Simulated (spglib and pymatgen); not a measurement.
## TlIn(PS$_{3}$)$_{2}$: one structure

```yaml
crystal:
  lattice:
    - [6.70522, 0.00000, 0.00000]
    - [0.00000, 9.30098, 0.00000]
    - [-0.01286, 0.00000, 8.98454]
  atoms:
    - { symbol: Tl, position: [0.20630, 0.80040, 0.99590] }
    - { symbol: Tl, position: [0.79370, 0.30040, 0.00410] }
    - { symbol: In, position: [0.29970, 0.43530, 0.51920] }
    - { symbol: In, position: [0.70030, 0.93530, 0.48080] }
    - { symbol: P, position: [0.31270, 0.29320, 0.20930] }
    - { symbol: P, position: [0.68730, 0.79320, 0.79070] }
    - { symbol: P, position: [0.20390, 0.10470, 0.35270] }
    - { symbol: P, position: [0.79610, 0.60470, 0.64730] }
    - { symbol: S, position: [0.39770, 0.93830, 0.30600] }
    - { symbol: S, position: [0.60230, 0.43830, 0.69400] }
    - { symbol: S, position: [0.30420, 0.23030, 0.99840] }
    - { symbol: S, position: [0.69580, 0.73030, 0.00160] }
    - { symbol: S, position: [0.20670, 0.16860, 0.56960] }
    - { symbol: S, position: [0.79330, 0.66860, 0.43040] }
    - { symbol: S, position: [0.12210, 0.46120, 0.26640] }
    - { symbol: S, position: [0.87790, 0.96120, 0.73360] }
    - { symbol: S, position: [0.07030, 0.54340, 0.72800] }
    - { symbol: S, position: [0.92970, 0.04340, 0.27200] }
    - { symbol: S, position: [0.57640, 0.33470, 0.30940] }
    - { symbol: S, position: [0.42360, 0.83470, 0.69060] }
```

Question: Give it as an XYZ file.

Answer: 
```xyz
20
Lattice="6.7052 0.0000 0.0000 0.0000 9.3010 0.0000 -0.0129 0.0000 8.9845" Properties=species:S:1:pos:R:3 pbc="T T T"
Tl     1.3705     7.4445     8.9477
Tl     5.3219     2.7940     0.0368
In     2.0029     4.0487     4.6648
In     4.6895     8.6992     4.3198
P      2.0940     2.7270     1.8805
P      4.5983     7.3775     7.1041
P      1.3627     0.9738     3.1688
P      5.3297     5.6243     5.8157
S      2.6627     8.7271     2.7493
S      4.0296     4.0766     6.2353
S      2.0269     2.1420     8.9702
S      4.6655     6.7925     0.0144
S      1.3786     1.5681     5.1176
S      5.3137     6.2186     3.8669
S      0.8153     4.2896     2.3935
S      5.8771     8.9401     6.5911
S      0.4620     5.0542     6.5407
S      6.2303     0.4037     2.4438
S      3.8609     3.1130     2.7798
S      2.8315     7.7635     6.2047
```

The structure is the DFT-relaxed one (GGA, GGA+U or r2SCAN) of Materials Project entry mp-1105440. (spglib and pymatgen; tolerance 0.01 Å.)
